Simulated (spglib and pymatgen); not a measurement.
Simulated powder pattern, Fe Kα, λ = 1.93735 Å (kinematic, ideal powder, no thermal factors, no anomalous dispersion; the 14 strongest lines at most, above 1 %, up to 2θ = 90°):

| 2θ (°) | I/Imax (%) |
|---|---|
| 34.10 | 38 |
| 36.50 | 94 |
| 38.22 | 78 |
| 42.50 | 41 |
| 44.82 | 42 |
| 50.63 | 67 |
| 53.71 | 16 |
| 59.44 | 100 |
| 71.37 | 29 |
| 71.81 | 14 |
| 72.90 | 14 |
| 75.36 | 11 |
| 77.43 | 51 |
| 81.80 | 16 |

### Question
Which structure gives this pattern?
(A) YZnPO, R-3m, hexagonal axes (No. 166), a = b = 3.9076 Å, c = 30.4913 Å, α = β = 90.00°, γ = 120.00°
(B) YZnCuP2, P3m1 (No. 156), a = b = 3.9555 Å, c = 6.5315 Å, α = β = 90.00°, γ = 120.00°
(C) Rb3Y(PO4)2, P-3m1 (No. 164), a = b = 5.6978 Å, c = 8.0443 Å, α = β = 90.00°, γ = 120.00°
(D) NdZnPO, R-3m, hexagonal axes (No. 166), a = b = 4.0023 Å, c = 31.2229 Å, α = β = 90.00°, γ = 120.00°

### Answer
A, YZnPO, R-3m, hexagonal axes (No. 166), a = b = 3.9076 Å, c = 30.4913 Å, α = β = 90.00°, γ = 120.00°

Other candidates: Rb3Y(PO4)2, DFT-relaxed, Materials Project mp-1209357; YZnCuP2, DFT-relaxed, Materials Project mp-1215705; NdZnPO, DFT-relaxed, Materials Project mp-9518.

The structure is the DFT-relaxed one (GGA, GGA+U or r2SCAN) of Materials Project entry mp-12509. Analysis: spglib and pymatgen, 0.01 Å.
